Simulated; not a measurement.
# Ba2Ge (model cell, started as cuprite): a soft mode frozen in, part 2 of 2

Aim: this structure of Ba2Ge (model cell, started as cuprite) is to be tested for unstable modes, and one is followed downhill.

DFT PBEsol, scalar-relativistic, plane waves, PAW.

So far. Step 4 (The mode frozen in, largest atomic shift 0.6 Å): The run ends at a pressure of -1.38 GPa, with forces up to 0.65 eV/Å. Step 5 (Energy along the mode, all amplitudes (two of the runs …): The lowest of the steps tried is the last one, at 0.6 Å, 99.3 meV/atom below the parent; the bottom of the well need not coincide with a step.

The structure was built from a prototype and need not be the compound's stable phase.

## (7) The new phase in its own primitive cell

The relaxed structure is symmetrised, reduced to its primitive cell and relaxed tightly, as its phonons need.

Contents of input.yaml:

```yaml
crystal:
  lattice:
    - [5.2084667736, 0.0, 0.0]
    - [0.0, 5.2084667736, 0.0]
    - [0.0, 0.0, 8.3164790218]
  atoms:
    - { symbol: Ge, position: [0.5, 0.0, 0.7547763573] }
    - { symbol: Ge, position: [0.0, 0.5, 0.2452236427] }
    - { symbol: Ba, position: [0.0, 0.5, 0.6245068044] }
    - { symbol: Ba, position: [0.5, 0.5, 0.0] }
    - { symbol: Ba, position: [0.5, 0.0, 0.3754931956] }
    - { symbol: Ba, position: [0.0, 0.0, 0.0] }
kpoints:
  mp_grid: { grid: [8, 8, 4] }
hamiltonian:
  xc: pbesol
scf:
  occupations: { method: methfessel_paxton, width: 0.2 }
output:
  forces: true
  stress: true
  eigenvalues: true
relax:
  adjacent_minimum: "off"
  f_tol: 0.001
  max_steps: 60
  cell: { stress_tol: 0.01 }
```

Run with:

```bash
$ dft run input.yaml --threads 8 --pin off --max-ram 14336MiB --backend cpu --events-out ev --progress --plain --runs-dir out
```

Wall time 18 s (8 threads of Arm Neoverse V2, shared host); peak memory 1 GiB; 2.3 min of CPU time.

Step by step:

```
step  energy less that of the first step (eV)  largest force component (eV/Å)  pressure (GPa)  volume (Å³)
   1                                   0.0000                          0.0030            0.02       225.61
   2                                  -0.0001                          0.0043            0.00       225.75
   3                                  -0.0001                          0.0012           -0.01       225.73
   4                                  -0.0001                          0.0013            0.00       225.61
   5                                  -0.0001                          0.0004            0.00       225.59
  6*                                  -0.0001                          0.0004            0.00       225.59
```

Relaxation steps marked * repeat the geometry before them on a plane-wave basis chosen anew for their cell, so energy and pressure can jump there.

Forces are held to the 16 operations that the run works with; a distortion that breaks them can't arise in this run.

```
conventional cell, symmetrised  before  after  change
                         a (Å)   5.208  5.203  -0.1 %
                         b (Å)   5.208  5.203  -0.1 %
                         c (Å)   8.316  8.335  +0.2 %
              volume (Å³/atom)   37.60  37.60  -0.0 %
```

Final coordinates:

```cif
data_structure
_symmetry_space_group_name_H-M 'P 1'
_symmetry_Int_Tables_number 1
_cell_length_a 5.2026
_cell_length_b 5.2026
_cell_length_c 8.3346
_cell_angle_alpha 90.000
_cell_angle_beta 90.000
_cell_angle_gamma 90.000
_cell_volume 225.59
loop_
_atom_site_label
_atom_site_type_symbol
_atom_site_fract_x
_atom_site_fract_y
_atom_site_fract_z
_atom_site_occupancy
Ge1 Ge 0.50000 0.00000 0.75444 1
Ge2 Ge 0.00000 0.50000 0.24556 1
Ba3 Ba 0.00000 0.50000 0.62451 1
Ba4 Ba 0.50000 0.50000 0.00000 1
Ba5 Ba 0.50000 0.00000 0.37549 1
Ba6 Ba 0.00000 0.00000 0.00000 1
```

Numbers from this step:

```yaml
pressure: 4.06e-4 GPa
```

The largest force component left is 0.39 meV/Å and the pressure is 0.000 GPa, within the tolerances set. The cell now holds 37.60 Å³/atom.

## (8) Modes of the new phase, k-mesh 8×8×4

A relaxed structure may still be a saddle point, so its zone-centre modes are computed. No field response is asked, since the mesh shows no gap.

Contents of input.yaml:

```yaml
crystal:
  lattice:
    - [5.2025533276, 0.0, 0.0]
    - [0.0, 5.2025533276, 0.0]
    - [0.0, 0.0, 8.3345831007]
  atoms:
    - { symbol: Ge, position: [0.5, 0.0, 0.7544428552] }
    - { symbol: Ge, position: [0.0, 0.5, 0.2455571448] }
    - { symbol: Ba, position: [0.0, 0.5, 0.6245072599] }
    - { symbol: Ba, position: [0.5, 0.5, 0.0] }
    - { symbol: Ba, position: [0.5, 0.0, 0.3754927401] }
    - { symbol: Ba, position: [0.0, 0.0, 0.0] }
kpoints:
  mp_grid: { grid: [8, 8, 4] }
hamiltonian:
  xc: pbesol
scf:
  occupations: { method: methfessel_paxton, width: 0.2 }
output:
  eigenvalues: true
phonons:
  method: dfpt
```

The job ended after 68 s (8 threads; peak memory 3.1 GiB; 8.5 min of CPU time).

This step gave:

- sum-rule residual before enforcement: 1.39e-4 eV/Å²
- point group: 4/mmm
- highest optical mode at the zone centre (no LO-TO term): 148.3 cm⁻¹
- lowest optical zone-centre mode: 24.86 cm⁻¹

Patterns of degenerate modes are one choice out of their space. Modes at Γ, with each element's share of the kinetic energy:

```
mode  frequency (cm⁻¹)  symmetry  Ge %  Ba %
   1               0.0  acoustic    21    79
   2               0.0  acoustic    21    79
   3               0.0  acoustic    21    79
   4              24.9        Eu    18    82
   5              24.9        Eu    18    82
   6              28.4        Eg    46    54
   7              28.4        Eg    46    54
   8              47.7       B1g     0   100
   9              62.4        Eg    11    89
  10              62.4        Eg    11    89
  11              83.6       A1g     9    91
  12             104.0       A2u     1    99
  13             109.2        Eu    61    39
  14             109.2        Eu    61    39
  15             112.9        Eg    43    57
  16             112.9        Eg    43    57
  17             137.8       A2u    78    22
  18             148.3       A1g    91     9
```

Displacements in mode 4 (24.9 cm⁻¹), the largest set to 1:
```
Ge1  0.01 -0.76  0.00
Ge2  0.01 -0.76  0.00
Ba3 -0.02  1.00  0.00
Ba4  0.01 -0.60  0.00
Ba5 -0.02  1.00  0.00
Ba6  0.01 -0.60  0.00
```

Displacements in mode 11 (83.6 cm⁻¹), the largest set to 1:
```
Ge1  0.00  0.00 -0.42
Ge2  0.00  0.00  0.42
Ba3  0.00  0.00  1.00
Ba4  0.00  0.00  0.00
Ba5  0.00  0.00 -1.00
Ba6  0.00  0.00  0.00
```

Before it was imposed, the acoustic sum rule was missed by 1.4e-4 eV/Å². Small misses are needed for a sound result but don't prove that mesh and cutoff are converged. The lowest optical mode is real, 24.9 cm⁻¹.

## (9) Summary of results

```json
{"unstable mode of the parent": "q = (0, 0, 0), 62i cm⁻¹", "depth at the lowest point sampled": "99.3 meV/atom", "largest atomic shift at that point": "0.6 Å", "space group reached (within 0.01 Å)": "P4/nmm", "energy gained over the parent (first relaxation, on the mesh of the frozen mode)": "605 meV/atom", "volume per atom, phase reached": "37.6 Å³", "lowest optical zone-centre mode, phase reached": "24.9 cm⁻¹", "highest optical mode at the zone centre (no LO-TO term), phase reached": "148 cm⁻¹"}
```

**Reading.** Along this mode the structure falls into P4/nmm, 605 meV/atom below the parent. At the parent's cell the well is 99.33 meV/atom deep on the steps tried, with its lowest point at a shift of 0.6 Å. That is the last step tried, so the steps alone don't bracket the bottom of the well. Relaxing atoms and cell changes the gain by +505.74 meV/atom against the lowest step (energies at zero smearing). Most of the total comes from this relaxation. The new phase has no imaginary mode at the zone centre of its cell; other wavevectors were not checked. Of the 6 patterns followed to their end from this parent, this one ends 1.60 meV/atom above the lowest, Fm-3m. Each path keeps the symmetry of its pattern, so a lower phase may lie along a pattern not tried. With no gap, or one that is small against the smearing, the frequencies hang on the k mesh and the smearing, most of all near Kohn anomalies. Spin-orbit coupling is left out, which can matter for the heavy elements here. The starting cell was built on a prototype and not taken from a measurement, so the phase need not exist.

[Logs are printed without paths, hosts, clocks, repeated set-up lines and the standing remarks that a program may print on its own settings, such as how far it seeks lower states.]

[Hosts, paths, dates, database ids (printed as entryN), source tags and the programs' standing remarks are cut or masked in the printed files.]
